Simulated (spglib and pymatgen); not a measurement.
```
HgPPt5
1.0
    3.93904     0.00000     0.00000
    0.00000     3.93904     0.00000
    0.00000     0.00000     7.20984
Hg P Pt
1 1 5
Direct
  0.50000   0.50000   0.00000
  0.00000   0.00000   0.50000
  0.00000   0.50000   0.30307
  0.00000   0.50000   0.69693
  0.50000   0.00000   0.30307
  0.50000   0.00000   0.69693
  0.00000   0.00000   0.00000
```

Compute the reciprocal basis b1, b2, b3 (a_i·b_j = 2π δ_ij).

rows in 1/Å:
```
1.5951  0.0000  0.0000
0.0000  1.5951  0.0000
0.0000  0.0000  0.8715
```

Zone volume 2.217 Å⁻³.

Reduce the Γ-centred 12×12×6 Monkhorst–Pack mesh by symmetry and time reversal: how many points are left?

112 of 864.

The structure is the DFT-relaxed one (GGA, GGA+U or r2SCAN) of Materials Project entry mp-1025386. Worked out with spglib and pymatgen to 0.01 Å.
